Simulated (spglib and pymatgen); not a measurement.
```cif
data_C4Cs4N4O4
_chemical_formula_sum 'Cs4 C4 N4 O4'
_space_group_name_H-M_alt 'Ima2'
_space_group_IT_number 46
_space_group_name_Hall 'I 2 -2a'
_cell_length_a 8.09166
_cell_length_b 6.66715
_cell_length_c 6.68515
_cell_angle_alpha 90.000
_cell_angle_beta 90.000
_cell_angle_gamma 90.000
loop_
_atom_site_label
_atom_site_type_symbol
_atom_site_symmetry_multiplicity
_atom_site_Wyckoff_symbol
_atom_site_fract_x
_atom_site_fract_y
_atom_site_fract_z
_atom_site_occupancy
Cs1 Cs 4 a 0.00000 0.00000 0.24919 1
C1 C 4 b 0.25000 0.50165 0.25105 1
N1 N 4 b 0.25000 0.62778 0.37882 1
O1 O 4 b 0.25000 0.37047 0.12094 1
```

Question: Compute the powder pattern for neutron radiation (λ = 1.5401 Å).

Answer: Simulated powder pattern, neutron, λ = 1.5401 Å (kinematic, ideal powder, no thermal factors, coherent scattering alone; the 30 strongest lines at most, above 1 %, up to 2θ = 90°):

| 2θ (°) | d (Å) | I/Imax (%) | hkl |
|---|---|---|---|
| 18.78 | 4.721 | 23 | (011) |
| 21.94 | 4.046 | 31 | (200) |
| 26.64 | 3.343 | 11 | (002) |
| 26.71 | 3.334 | 10 | (020) |
| 29.03 | 3.072 | 100 | (211) |
| 31.89 | 2.803 | 27 | (112) |
| 31.94 | 2.799 | 28 | (121) |
| 38.08 | 2.360 | 12 | (022) |
| 44.75 | 2.023 | 22 | (400) |
| 45.24 | 2.002 | 14 | (312) |
| 45.27 | 2.001 | 15 | (321) |
| 48.93 | 1.859 | 7.8 | (411) |
| 50.48 | 1.806 | 10 | (123) |
| 50.53 | 1.804 | 9.8 | (132) |
| 59.80 | 1.545 | 7.2 | (204) |
| 60.18 | 1.536 | 11 | (422) |
| 60.57 | 1.527 | 7.7 | (323) |
| 60.61 | 1.526 | 7.4 | (332) |
| 63.35 | 1.467 | 30 | (233) |
| 65.52 | 1.423 | 7.9 | (512) |
| 65.55 | 1.423 | 8.4 | (521) |
| 72.86 | 1.297 | 21 | (611) |
| 77.78 | 1.227 | 7.8 | (125) |
| 77.95 | 1.224 | 7.3 | (152) |
| 79.70 | 1.202 | 8.3 | (424) |
| 79.80 | 1.201 | 9.0 | (442) |
| 81.46 | 1.180 | 18 | (044) |
| 85.64 | 1.133 | 13 | (244) |
| 88.62 | 1.102 | 17 | (235) |
| 88.76 | 1.101 | 17 | (253) |

Coordinates from mp-1225916 of the Materials Project (computed, not measured). Worked out with spglib and pymatgen to 0.01 Å.
